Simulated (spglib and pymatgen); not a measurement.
```
CELL_PARAMETERS angstrom
     -2.38903     3.75190     7.91329
      2.38903    -3.75190     7.91329
      2.38903     3.75190    -7.91329
ATOMIC_POSITIONS crystal
  La 0.36913 0.86913 0.50000
  La 0.63087 0.13087 0.50000
  La 0.00000 0.00000 0.00000
  Ag 0.63937 0.33099 0.30838
  Ag 0.36063 0.66901 0.69162
  Ag 0.02261 0.33099 0.69162
  Ag 0.97739 0.66901 0.30838
  Sn 0.21620 0.21620 0.00000
  Sn 0.78380 0.78380 0.00000
  Sn 0.69204 0.50000 0.19204
  Sn 0.30796 0.50000 0.80796
```

Q: Give it as an XYZ file.

A: 
```xyz
11
Lattice="-2.3890 3.7519 7.9133 2.3890 -3.7519 7.9133 2.3890 3.7519 -7.9133" Properties=species:S:1:pos:R:3 pbc="T T T"
La     2.3890     0.0000     5.8421
La     0.0000     3.7519     2.0712
La     0.0000     0.0000     0.0000
Ag     0.0000     2.3140     5.2384
Ag     2.3890     1.4379     2.6748
Ag     2.3890     1.4379    -2.6748
Ag     0.0000     2.3140    10.5881
Sn     0.0000     0.0000     3.4217
Sn     0.0000     0.0000    12.4049
Sn     0.0000     1.4410     7.9133
Sn     2.3890     2.3109     0.0000
```

The structure is the DFT-relaxed one (GGA, GGA+U or r2SCAN) of Materials Project entry mp-1205490. Worked out with spglib and pymatgen to 0.01 Å.
